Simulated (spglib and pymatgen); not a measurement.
Space group Pmmn, origin choice 1 (No. 59); a = 4.112 Å, b = 9.844 Å, c = 6.689 Å, α = 90.00°, β = 90.00°, γ = 90.00°

```
atom  site  symmetry       x       y       z
----  ----  --------  ------  ------  ------
Ba      2b       mm2  0.5000  0.0000  0.4739
Fe      4e       m..  0.5000  0.3345  0.1225
S       4e       m..  0.0000  0.2107  0.2320
O       2a       mm2  0.0000  0.0000  0.7235
```

Problem. What layers does a cut along (001) meet, and what is the surface unit cell?

Solution. Surface mesh 4.112 Å × 9.844 Å, angle 90.0°, area 40.48 Å². The stacking repeats (up to a lateral shift) every 6.689 Å. Layers (atoms within 0.1 Å grouped), per mesh:

| layer | height (Å) | atoms | gap to next (Å) |
|---|---|---|---|
| 1 | 0.00 | Fe2 | 0.73 |
| 2 | 0.73 | S2 | 0.30 |
| 3 | 1.03 | O | 1.32 |
| 4 | 2.35 | Ba | 0.35 |
| 5 | 2.70 | Ba | 1.32 |
| 6 | 4.02 | O | 0.30 |
| 7 | 4.32 | S2 | 0.73 |
| 8 | 5.05 | Fe2 | 1.64 |

Coordinates from mp-1095213 of the Materials Project (computed, not measured). (spglib and pymatgen; tolerance 0.01 Å.)
